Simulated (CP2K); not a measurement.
Band structure of NaLiICl (P1, 4 atoms in the cell).

```
CELL_PARAMETERS angstrom
      4.09164     0.00000     0.00000
      0.00000     4.09164     0.00000
      0.00000     0.00000     6.21534
ATOMIC_POSITIONS crystal
  Na 0.49334 0.48004 0.51119
  Li 0.00176 0.01843 0.99629
  I  0.49678 0.47942 0.99479
  Cl 0.00812 0.02211 0.49772
```

Method: LDA (Pade form), GPW, DZVP-MOLOPT-SR-GTH basis, GTH-PADE potentials (GTH_POTENTIALS) in CP2K.

Settings: CUTOFF = 950 Ry; REL_CUTOFF = 60 Ry; SMEAR/METHOD = FERMI_DIRAC; ELECTRONIC_TEMPERATURE = 116.05 K; KPOINTS/SCHEME = MONKHORST-PACK 4 4 3; GAMMA_CENTERED = T; XC_FUNCTIONAL = PADE; Na/BASIS_SET = DZVP-MOLOPT-SR-GTH-q9; Na/POTENTIAL = GTH-PADE-q9; Li/BASIS_SET = DZVP-MOLOPT-SR-GTH-q3; Li/POTENTIAL = GTH-PADE-q3; I/BASIS_SET = DZVP-MOLOPT-SR-GTH-q7; I/POTENTIAL = GTH-PADE-q7; Cl/BASIS_SET = DZVP-MOLOPT-SR-GTH-q7.

The starting cell comes from a database of computed structures (which also holds hypothetical and non-ambient phases and stackings), without a prior relaxation at this level. Its atoms were displaced at random from the sites of space group no. 123. Spin-orbit coupling is off. Values carry the incompleteness of an atom-centred basis.

Problem. Predict the gap along the standard path and the places of the band edges.

Solution. The gap along the path is 3.91 eV, from X to Γ; the smallest direct gap on it is 4.12 eV.

Levels in eV from the top of the valence band on the SCF mesh, bands 10 to 14:
```csv
point,10,11,12,13,14
Γ,-1.05,-0.29,-0.27,-0.23,3.89
X,-1.47,-1.03,-0.85,-0.02,6.23
M,-1.37,-1.36,-1.17,-0.74,4.59
Z,-0.92,-0.90,-0.49,-0.45,5.53
R,-0.84,-0.75,-0.51,-0.02,4.78
A,-1.78,-1.75,-1.18,-0.88,5.42
```

Higher empty bands are left out: an atom-centred basis made for the valence describes them poorly.
